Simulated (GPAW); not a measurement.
## 1T-HfSeTe monolayer: work function by functional and basis

Wanted: work functions and dipole of 1T-HfSeTe monolayer, with the cost of each level.

Method: GPAW, PAW setups; layer in a repeated cell with vacuum, relaxation of atoms and in-plane cell, in the first sound run; inputs show where later runs differ, in GPAW 26.7.0.

**1. The starting structure**

The cell holds 3 atoms: 1 Te, 1 Hf and 1 Se. Its edges and angles: a = 3.865 Å, b = 3.865 Å, c = 17.651 Å, α = 90.0°, β = 90.0°, γ = 120.0°. Vacuum lies along c.

**2. Relaxing the atoms**

The atoms are relaxed first, since the surface dipole, and with it the work function, follows the positions of the outer layers.

run.py

```python
import json
import numpy as np
from ase import Atoms
from ase.filters import FrechetCellFilter
from ase.optimize import BFGS
from gpaw import GPAW, PW

slab = Atoms(
    ['Te', 'Hf', 'Se'],
    positions=[
        [1.93250, 1.11573, 7.00000],
        [0.00000, 0.00000, 8.96754],
        [-0.00000, 2.23146, 10.65058]],
    cell=[[3.865, 0.0, 0.0], [-1.9325, 3.34719, 0.0], [0.0, 0.0, 17.6506]],
    pbc=[True, True, True])

slab.calc = GPAW(mode=PW(600), xc='PBE', kpts={'size': (9, 9, 1), 'gamma': True},
                 occupations={'name': 'fermi-dirac', 'width': 0.05}, nbands='160%',
                 convergence={'density': 1e-05}, maxiter=200,
                 symmetry={'tolerance': 1e-3}, txt='slab.txt')
result = {}
# The in-plane cell is free; stress needs a cell that repeats along all three vectors
path = []
opt = BFGS(FrechetCellFilter(slab, mask=[1, 1, 0, 0, 0, 1]), maxstep=0.2)
opt.attach(lambda: path.append((slab.get_potential_energy(), slab.positions.tolist(), slab.get_forces().tolist())))
result['relaxed'] = bool(opt.run(fmax=0.02, steps=45))
result['path'] = path
result['cell'] = slab.cell.tolist()
print('in-plane lattice', slab.cell.cellpar().round(4)[[0, 1, 5]])
energy = slab.get_potential_energy()
fermi = slab.calc.get_fermi_level()
v = slab.calc.get_electrostatic_potential().mean((0, 1)) - fermi
n = slab.calc.get_pseudo_density().mean((0, 1))
L = slab.cell[2, 2]
z = np.arange(len(v)) * L / len(v)
low, high = slab.positions[:, 2].min(), slab.positions[:, 2].max()
below, above = np.interp([low - 4.8, high + 4.8], z, v)
slopes = [np.interp(x, z, np.gradient(v, z)) for x in (low - 4.8, high + 4.8)]
eps = np.array([[slab.calc.get_eigenvalues(k, s) for k in range(len(slab.calc.get_ibz_k_points()))]
                for s in range(slab.calc.get_number_of_spins())]) - fermi
top, bottom = eps[eps < 0].max(), eps[eps > 0].min()
dipole = slab.get_dipole_moment()[2]
print(f'energy {energy:.4f} eV, Fermi level {fermi:.4f} eV, dipole {dipole:.5f} e A')
print(f'potential 4.8 A off the faces, from the Fermi level: lower {below:.4f} eV, upper {above:.4f} eV')
print(f'slope of the potential there: lower {slopes[0]:.5f}, upper {slopes[1]:.5f} eV/A')
print(f'nearest levels on the mesh: {top:.4f} and {bottom:.4f} eV')
print('magnetic moment', round(slab.get_magnetic_moment(), 3))
result.update(energy=energy, fermi=fermi, dipole=dipole, below=below, above=above, slopes=slopes, edges=[top, bottom],
              z=z.tolist(), v=v.tolist(), n=n.tolist(), positions=slab.positions.tolist(),
              forces=slab.get_forces(apply_constraint=False).tolist(), moments=slab.get_magnetic_moments().tolist())
json.dump(result, open('result.json', 'w'))
```

On the command line:

```
$ OMP_NUM_THREADS=1 OPENBLAS_NUM_THREADS=1 python run.py
```

What it wrote:

```text
Step          Energy          fmax
BFGS:    0      -17.237583        1.590838
BFGS:    1      -17.301259        1.342131
BFGS:    2      -17.433937        0.373546
BFGS:    3      -17.440638        0.242245
BFGS:    4      -17.444170        0.203845
BFGS:    5      -17.453651        0.231020
BFGS:    6      -17.455716        0.220616
BFGS:    7      -17.458119        0.109235
BFGS:    8      -17.458731        0.048020
BFGS:    9      -17.458873        0.008506
in-plane lattice [  3.8663   3.8663 120.    ]
energy -17.4558 eV, Fermi level -0.6429 eV, dipole -0.00392 e A
potential 4.8 A off the faces, from the Fermi level: lower 4.7618 eV, upper 4.7755 eV
slope of the potential there: lower -0.00305, upper -0.00290 eV/A
nearest levels on the mesh: -0.3661 and 0.0486 eV
magnetic moment 0.0
```

The job ended after 6.5 min (1 thread of Arm Neoverse V1, shared host; peak memory 0.37 GiB).

This step gave:

| Property | Result |
| --- | --- |
| dipole along the normal | -0.003917 e·Å |
| levels nearest the Fermi level on the mesh | -0.3661, 0.04863 eV from the Fermi level |

Electrostatic potential energy of an electron (without an applied field's), less the Fermi level, planar mean against z:

z (Å), electrostatic potential energy of an electron (without an applied field's), less the Fermi level, planar mean (eV) and a bar from the least value:
```
        0        4.8 ##############################
        1        4.8 ##############################
        2        4.8 ##############################
        3        4.8 ##############################
        4        4.7 ##############################
        5        4.6 ##############################
        6        2.6 ###########################
        7      -15.3 #
        8       -3.9 #################
        9      -15.7 
       10       -7.9 ###########
       11       -3.3 ##################
       12        4.4 #############################
       13        4.8 ##############################
       14        4.8 ##############################
       15        4.8 ##############################
       16        4.8 ##############################
       17        4.8 ##############################
```

Table of pseudo valence density, planar mean by z:

| z (Å) | pseudo valence density, planar mean (e/Å³) |
| --- | --- |
| 0.00 | 0 |
| 0.53 | 0 |
| 0.88 | 0 |
| 1.41 | 0 |
| 1.94 | 1.1e-6 |
| 2.29 | 2.9e-6 |
| 2.82 | 1.2e-5 |
| 3.35 | 5.4e-5 |
| 3.71 | 1.5e-4 |
| 4.24 | 6.5e-4 |
| 4.77 | 0.00296 |
| 5.12 | 0.00812 |
| 5.65 | 0.0360 |
| 6.18 | 0.137 |
| 6.53 | 0.244 |
| 7.06 | 0.105 |
| 7.59 | 0.298 |
| 7.94 | 0.292 |
| 8.47 | 0.398 |
| 9.00 | 0.819 |
| 9.53 | 0.449 |
| 9.88 | 0.377 |
| 10.41 | 0.199 |
| 10.94 | 0.286 |
| 11.30 | 0.155 |
| 11.83 | 0.0361 |
| 12.36 | 0.00722 |
| 12.71 | 0.00245 |
| 13.24 | 4.9e-4 |
| 13.77 | 1.0e-4 |
| 14.12 | 3.6e-5 |
| 14.65 | 6.5e-6 |
| 15.18 | 2.1e-6 |
| 15.53 | 1.1e-6 |
| 16.06 | 0 |
| 16.59 | 0 |
| 16.94 | 0 |
| 17.47 | 0 |

The relaxation lowered the energy of the cell by 0.222 eV (energies extrapolated to zero smearing; the optimiser's log prints free energies). The largest force left on a free atom is 0.0085 eV/Å.

**3. Plane waves, PBE**

The work function is the vacuum plateau of the electrostatic potential less the Fermi level; a dipole layer lets the two faces have plateaus of their own.

This step: GPAW, PAW setups; slab in vacuum (GPAW 26.7.0).

The cell differs from the one that the last finished run ended in (c 17.651 → 17.343 Å).

Changes to run.py since step 2:

```diff
@@ -3,4 +3,2 @@
 from ase import Atoms
-from ase.filters import FrechetCellFilter
-from ase.optimize import BFGS
 from gpaw import GPAW, PW
@@ -10,21 +8,14 @@
     positions=[
-        [1.93250, 1.11573, 7.00000],
-        [0.00000, 0.00000, 8.96754],
-        [-0.00000, 2.23146, 10.65058]],
-    cell=[[3.865, 0.0, 0.0], [-1.9325, 3.34719, 0.0], [0.0, 0.0, 17.6506]],
-    pbc=[True, True, True])
+        [1.93315, 1.11611, 7.00000],
+        [0.00000, -0.00000, 8.86018],
+        [-0.00000, 2.23221, 10.34262]],
+    cell=[[3.8663, -0.0, 0.0], [-1.93315, 3.34832, 0.0], [0.0, 0.0, 17.3426]],
+    pbc=[True, True, False])
 
-slab.calc = GPAW(mode=PW(600), xc='PBE', kpts={'size': (9, 9, 1), 'gamma': True},
+slab.calc = GPAW(mode=PW(400), xc='PBE', kpts={'size': (9, 9, 1), 'gamma': True},
                  occupations={'name': 'fermi-dirac', 'width': 0.05}, nbands='160%',
                  convergence={'density': 1e-05}, maxiter=200,
+                 poissonsolver={'dipolelayer': 'xy'},
                  symmetry={'tolerance': 1e-3}, txt='slab.txt')
 result = {}
-# The in-plane cell is free; stress needs a cell that repeats along all three vectors
-path = []
-opt = BFGS(FrechetCellFilter(slab, mask=[1, 1, 0, 0, 0, 1]), maxstep=0.2)
-opt.attach(lambda: path.append((slab.get_potential_energy(), slab.positions.tolist(), slab.get_forces().tolist())))
-result['relaxed'] = bool(opt.run(fmax=0.02, steps=45))
-result['path'] = path
-result['cell'] = slab.cell.tolist()
-print('in-plane lattice', slab.cell.cellpar().round(4)[[0, 1, 5]])
 energy = slab.get_potential_energy()
```

What it wrote:

```text
energy -17.4332 eV, Fermi level -0.5695 eV, dipole -0.00285 e A
potential 4.8 A off the faces, from the Fermi level: lower 4.7507 eV, upper 4.7873 eV
slope of the potential there: lower -0.00014, upper 0.00002 eV/A
nearest levels on the mesh: -0.3662 and 0.0486 eV
magnetic moment 0.0
```

It took 25 s on 1 thread; peak memory 0.19 GiB.

This step gave:

- dipole along the normal: -0.002847 e·Å
- levels nearest the Fermi level on the mesh: -0.3662, 0.04863 eV from the Fermi level
- upper work function: 4.787 eV
- lower work function: 4.751 eV

Table of electrostatic potential energy of an electron (without an applied field's), less the Fermi level, planar mean by z:

z (Å), electrostatic potential energy of an electron (without an applied field's), less the Fermi level, planar mean (eV) and a bar from the least value:
```
      0.0        4.8 ##############################
      0.5        4.8 ##############################
      1.0        4.8 ##############################
      1.5        4.8 ##############################
      2.0        4.8 ##############################
      2.5        4.8 ##############################
      3.0        4.8 ##############################
      3.5        4.7 ##############################
      4.0        4.7 ##############################
      4.5        4.7 ##############################
      5.0        4.6 ##############################
      5.5        3.9 #############################
      6.0        1.5 #########################
      6.5       -6.7 ##############
      7.0      -16.4 
      7.5       -8.2 ############
      8.0       -4.0 ##################
      8.5      -11.1 #######
      9.0      -14.9 ##
      9.5       -7.4 #############
     10.0      -10.1 #########
     10.5      -12.5 #####
     11.0       -0.7 ######################
     11.5        3.5 ############################
     12.0        4.5 ##############################
     12.5        4.7 ##############################
     13.0        4.8 ##############################
     13.5        4.8 ##############################
     14.0        4.8 ##############################
     14.5        4.8 ##############################
     15.0        4.8 ##############################
     15.5        4.8 ##############################
     16.0        4.8 ##############################
     16.5        4.8 ##############################
     17.0        4.8 ##############################
```

Pseudo valence density, planar mean against z:

| z (Å) | pseudo valence density, planar mean (e/Å³) |
| --- | --- |
| 0.00 | 0 |
| 0.43 | 0 |
| 0.87 | 0 |
| 1.30 | 0 |
| 1.95 | 8.3e-7 |
| 2.38 | 4.3e-6 |
| 2.82 | 1.6e-5 |
| 3.25 | 5.8e-5 |
| 3.69 | 2.0e-4 |
| 4.12 | 6.9e-4 |
| 4.55 | 0.00238 |
| 4.99 | 0.00825 |
| 5.64 | 0.0507 |
| 6.07 | 0.147 |
| 6.50 | 0.254 |
| 6.94 | 0.101 |
| 7.37 | 0.271 |
| 7.80 | 0.292 |
| 8.24 | 0.343 |
| 8.89 | 0.818 |
| 9.32 | 0.494 |
| 9.76 | 0.377 |
| 10.19 | 0.250 |
| 10.62 | 0.280 |
| 11.06 | 0.194 |
| 11.49 | 0.0643 |
| 12.14 | 0.00912 |
| 12.57 | 0.00242 |
| 13.01 | 6.5e-4 |
| 13.44 | 1.7e-4 |
| 13.87 | 4.6e-5 |
| 14.31 | 1.2e-5 |
| 14.74 | 2.6e-6 |
| 15.17 | 0 |
| 15.83 | 0 |
| 16.26 | 0 |
| 16.69 | 0 |
| 17.13 | 0 |

The potential is flat to 1.4e-4 eV/Å where it is read, so the vacuum is wide enough.

**4. Self-consistent run: xc = "RPBE"**

The same geometry under RPBE, to see how far the functional moves the levels against the vacuum.

Changes to run.py since step 3:

```diff
@@ -14,3 +14,3 @@
 
-slab.calc = GPAW(mode=PW(400), xc='PBE', kpts={'size': (9, 9, 1), 'gamma': True},
+slab.calc = GPAW(mode=PW(400), xc='RPBE', kpts={'size': (9, 9, 1), 'gamma': True},
                  occupations={'name': 'fermi-dirac', 'width': 0.05}, nbands='160%',
```

What it wrote:

```text
energy -16.4738 eV, Fermi level -0.4529 eV, dipole -0.00314 e A
potential 4.8 A off the faces, from the Fermi level: lower 4.6357 eV, upper 4.6764 eV
slope of the potential there: lower -0.00017, upper 0.00003 eV/A
nearest levels on the mesh: -0.3893 and 0.0541 eV
magnetic moment 0.0
```

The job ended after 25 s (1 thread; peak memory 0.19 GiB).

This step gave:

* dipole along the normal: -0.003140 e·Å
* levels nearest the Fermi level on the mesh: -0.3893, 0.05412 eV from the Fermi level
* upper work function: 4.676 eV
* lower work function: 4.636 eV

Electrostatic potential energy of an electron (without an applied field's), less the Fermi level, planar mean against z:

| z (Å) | electrostatic potential energy of an electron (without an applied field's), less the Fermi level, planar mean (eV) |
| --- | --- |
| 0.0 | 4.66 |
| 0.5 | 4.64 |
| 1.0 | 4.64 |
| 1.5 | 4.64 |
| 2.0 | 4.64 |
| 2.5 | 4.64 |
| 3.0 | 4.64 |
| 3.5 | 4.63 |
| 4.0 | 4.62 |
| 4.5 | 4.59 |
| 5.0 | 4.44 |
| 5.5 | 3.83 |
| 6.0 | 1.39 |
| 6.5 | -6.79 |
| 7.0 | -16.5 |
| 7.5 | -8.27 |
| 8.0 | -4.11 |
| 8.5 | -11.2 |
| 9.0 | -15.1 |
| 9.5 | -7.56 |
| 10.0 | -10.2 |
| 10.5 | -12.7 |
| 11.0 | -0.854 |
| 11.5 | 3.42 |
| 12.0 | 4.39 |
| 12.5 | 4.61 |
| 13.0 | 4.66 |
| 13.5 | 4.67 |
| 14.0 | 4.68 |
| 14.5 | 4.68 |
| 15.0 | 4.68 |
| 15.5 | 4.68 |
| 16.0 | 4.68 |
| 16.5 | 4.68 |
| 17.0 | 4.67 |

Pseudo valence density, planar mean against z:

z (Å), pseudo valence density, planar mean (e/Å³) and a bar:
```
     0.00      0.000 
     0.43      0.000 
     0.87      0.000 
     1.30      0.000 
     1.95      0.000 
     2.38      0.000 
     2.82      0.000 
     3.25      0.000 
     3.69      0.000 
     4.12      0.001 
     4.55      0.002 
     4.99      0.008 
     5.64      0.051 ##
     6.07      0.147 #####
     6.50      0.254 #########
     6.94      0.102 ####
     7.37      0.271 ##########
     7.80      0.291 ###########
     8.24      0.343 #############
     8.89      0.819 ##############################
     9.32      0.494 ##################
     9.76      0.376 ##############
    10.19      0.250 #########
    10.62      0.279 ##########
    11.06      0.195 #######
    11.49      0.064 ##
    12.14      0.009 
    12.57      0.002 
    13.01      0.001 
    13.44      0.000 
    13.87      0.000 
    14.31      0.000 
    14.74      0.000 
    15.17      0.000 
    15.83      0.000 
    16.26      0.000 
    16.69      0.000 
    17.13      0.000
```

Force by atom:

| atom | x (eV/Å) | y (eV/Å) | z (eV/Å) | size |
| --- | --- | --- | --- | --- |
| Te1 | 0.000 | 0.000 | -0.201 | 0.201 |
| Hf2 | 0.000 | 0.000 | -0.028 | 0.028 |
| Se3 | 0.000 | 0.000 | 0.229 | 0.229 |

The upper face's work function is 4.676 eV, against 4.787 eV in the first plane-wave PBE run at this geometry.

**5. Self-consistent run: xc = "vdW-DF2"**

The same geometry under vdW-DF2, to see how far the functional moves the levels against the vacuum (the van der Waals functionals take revPBE setups).

Changes to run.py since step 4:

```diff
@@ -14,3 +14,3 @@
 
-slab.calc = GPAW(mode=PW(400), xc='RPBE', kpts={'size': (9, 9, 1), 'gamma': True},
+slab.calc = GPAW(mode=PW(400), xc='vdW-DF2', kpts={'size': (9, 9, 1), 'gamma': True},
                  occupations={'name': 'fermi-dirac', 'width': 0.05}, nbands='160%',
```

What it wrote:

```text
energy -331.4172 eV, Fermi level -0.6993 eV, dipole -0.00077 e A
potential 4.8 A off the faces, from the Fermi level: lower 5.0416 eV, upper 5.0492 eV
slope of the potential there: lower -0.00058, upper 0.00026 eV/A
nearest levels on the mesh: -0.4278 and 0.0370 eV
magnetic moment 0.0
```

Elapsed: 36 s, on 1 thread; peak memory 0.33 GiB.

This step gave:

| Item | Value |
| --- | --- |
| dipole along the normal | -7.70e-4 e·Å |
| levels nearest the Fermi level on the mesh | -0.4278, 0.03702 eV from the Fermi level |
| upper work function | 5.049 eV |
| lower work function | 5.042 eV |

Table of electrostatic potential energy of an electron (without an applied field's), less the Fermi level, planar mean by z:

| z (Å) | electrostatic potential energy of an electron (without an applied field's), less the Fermi level, planar mean (eV) |
| --- | --- |
| 0 | 5.05 |
| 1 | 5.04 |
| 2 | 5.04 |
| 3 | 5.04 |
| 4 | 5.03 |
| 5 | 4.80 |
| 6 | 1.56 |
| 7 | -16.5 |
| 8 | -4.24 |
| 9 | -15.3 |
| 10 | -10.2 |
| 11 | -0.718 |
| 12 | 4.72 |
| 13 | 5.03 |
| 14 | 5.05 |
| 15 | 5.05 |
| 16 | 5.05 |
| 17 | 5.05 |

The upper face's work function is 5.049 eV, against 4.787 eV in the first plane-wave PBE run at this geometry.

**6. OptPBE vdW: xc = "optPBE-vdW"**

The same geometry under optPBE-vdW, to see how far the functional moves the levels against the vacuum (the van der Waals functionals take revPBE setups).

Changes to run.py since step 5:

```diff
@@ -14,3 +14,3 @@
 
-slab.calc = GPAW(mode=PW(400), xc='vdW-DF2', kpts={'size': (9, 9, 1), 'gamma': True},
+slab.calc = GPAW(mode=PW(400), xc='optPBE-vdW', kpts={'size': (9, 9, 1), 'gamma': True},
                  occupations={'name': 'fermi-dirac', 'width': 0.05}, nbands='160%',
```

What it wrote:

```text
energy -61.3405 eV, Fermi level -0.6807 eV, dipole -0.00206 e A
potential 4.8 A off the faces, from the Fermi level: lower 4.9334 eV, upper 4.9590 eV
slope of the potential there: lower -0.00024, upper 0.00005 eV/A
nearest levels on the mesh: -0.4013 and 0.0572 eV
magnetic moment 0.0
```

The job ended after 35 s (1 thread; peak memory 0.33 GiB).

Numbers from this step:

```
dipole along the normal                    : -0.002061 e·Å
levels nearest the Fermi level on the mesh : -0.4013, 0.05718 eV from the Fermi level
upper work function                        : 4.959 eV
lower work function                        : 4.933 eV
```

The electrostatic potential energy of an electron (without an applied field's), less the Fermi level, planar mean by z:

| z (Å) | electrostatic potential energy of an electron (without an applied field's), less the Fermi level, planar mean (eV) |
| --- | --- |
| 0.0 | 4.95 |
| 0.5 | 4.93 |
| 1.0 | 4.93 |
| 1.5 | 4.93 |
| 2.0 | 4.93 |
| 2.5 | 4.93 |
| 3.0 | 4.93 |
| 3.5 | 4.93 |
| 4.0 | 4.92 |
| 4.5 | 4.87 |
| 5.0 | 4.71 |
| 5.5 | 4.06 |
| 6.0 | 1.56 |
| 6.5 | -6.66 |
| 7.0 | -16.4 |
| 7.5 | -8.18 |
| 8.0 | -4.03 |
| 8.5 | -11.2 |
| 9.0 | -15.0 |
| 9.5 | -7.46 |
| 10.0 | -10.1 |
| 10.5 | -12.5 |
| 11.0 | -0.692 |
| 11.5 | 3.63 |
| 12.0 | 4.65 |
| 12.5 | 4.89 |
| 13.0 | 4.94 |
| 13.5 | 4.95 |
| 14.0 | 4.96 |
| 14.5 | 4.96 |
| 15.0 | 4.96 |
| 15.5 | 4.96 |
| 16.0 | 4.96 |
| 16.5 | 4.96 |
| 17.0 | 4.96 |

The upper face's work function is 4.959 eV, against 4.787 eV in the first plane-wave PBE run at this geometry.

**7. Self-consistent run: xc = "revPBE"**

The same geometry under revPBE, to see how far the functional moves the levels against the vacuum.

Changes to run.py since step 6:

```diff
@@ -14,3 +14,3 @@
 
-slab.calc = GPAW(mode=PW(400), xc='optPBE-vdW', kpts={'size': (9, 9, 1), 'gamma': True},
+slab.calc = GPAW(mode=PW(400), xc='revPBE', kpts={'size': (9, 9, 1), 'gamma': True},
                  occupations={'name': 'fermi-dirac', 'width': 0.05}, nbands='160%',
```

What it wrote:

```text
energy -16.6033 eV, Fermi level -0.4691 eV, dipole -0.00300 e A
potential 4.8 A off the faces, from the Fermi level: lower 4.6429 eV, upper 4.6816 eV
slope of the potential there: lower -0.00016, upper 0.00003 eV/A
nearest levels on the mesh: -0.3833 and 0.0524 eV
magnetic moment 0.0
```

Elapsed: 25 s, on 1 thread; peak memory 0.19 GiB.

This step gave:

| Item | Value |
| --- | --- |
| dipole along the normal | -0.002997 e·Å |
| levels nearest the Fermi level on the mesh | -0.3833, 0.05238 eV from the Fermi level |
| upper work function | 4.682 eV |
| lower work function | 4.643 eV |

The upper face's work function is 4.682 eV, against 4.787 eV in the first plane-wave PBE run at this geometry.

**8. Self-consistent run: xc = "LDA"**

The same geometry under LDA, to see how far the functional moves the levels against the vacuum.

Changes to run.py since step 7:

```diff
@@ -14,3 +14,3 @@
 
-slab.calc = GPAW(mode=PW(400), xc='revPBE', kpts={'size': (9, 9, 1), 'gamma': True},
+slab.calc = GPAW(mode=PW(400), xc='LDA', kpts={'size': (9, 9, 1), 'gamma': True},
                  occupations={'name': 'fermi-dirac', 'width': 0.05}, nbands='160%',
```

What it wrote:

```text
energy -19.2938 eV, Fermi level -0.8897 eV, dipole -0.00214 e A
potential 4.8 A off the faces, from the Fermi level: lower 5.0547 eV, upper 5.0813 eV
slope of the potential there: lower -0.00011, upper 0.00001 eV/A
nearest levels on the mesh: -0.3176 and 0.0438 eV
magnetic moment 0.0
```

Elapsed: 25 s, on 1 thread; peak memory 0.19 GiB.

Numbers from this step:

```yaml
dipole_along_the_normal: -0.002136 e·Å
levels_nearest_the_fermi_level_on_the_mesh: -0.3176, 0.04381 eV from the Fermi level
upper_work_function: 5.081 eV
lower_work_function: 5.055 eV
```

The upper face's work function is 5.081 eV, against 4.787 eV in the first plane-wave PBE run at this geometry.

(Part 1 of 2 ends here.)

[Logs are printed without paths, hosts, clocks, repeated set-up lines and the standing remarks that a program may print on its own settings, such as how far it seeks lower states.]

[Hosts, paths, dates, database ids (printed as entryN), source tags and the programs' standing remarks are cut or masked in the printed files.]
